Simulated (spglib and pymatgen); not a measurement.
Space group P2₁/c (No. 14); a = 8.272 Å, b = 7.518 Å, c = 15.725 Å, α = γ = 90.00°, β = 121.55°

| atom | site | symmetry | x | y | z |
|---|---|---|---|---|---|
| Na | 4e | 1 | 0.0802 | 0.9956 | 0.2572 |
| Na | 4e | 1 | 0.4139 | 0.5356 | 0.0855 |
| Na | 4e | 1 | 0.2609 | 0.0192 | 0.0859 |
| Na | 4e | 1 | 0.0035 | 0.6616 | 0.0812 |
| Na | 4e | 1 | 0.3157 | 0.3552 | 0.2427 |
| Ge | 4e | 1 | 0.6589 | 0.1442 | 0.0880 |
| As | 4e | 1 | 0.0711 | 0.7650 | 0.4179 |
| As | 4e | 1 | 0.6404 | 0.2402 | 0.2308 |
| As | 4e | 1 | 0.3425 | 0.3091 | 0.4329 |

Decompose the zone-centre vibrations into irreducible representations and say which are IR or Raman active.

Point group 2/m, 36 atoms in the primitive cell, 108 modes. Γ = 27Ag + 27Bg + 27Au + 27Bu. Acoustic: Au + 2Bu. IR active: 26Au + 25Bu. Raman active: 27Ag + 27Bg. Silent: none. (Labels as in phonopy's character tables, standard setting.)

The structure is the DFT-relaxed one (GGA, GGA+U or r2SCAN) of Materials Project entry mp-16861. Analysis: spglib and pymatgen, 0.01 Å.
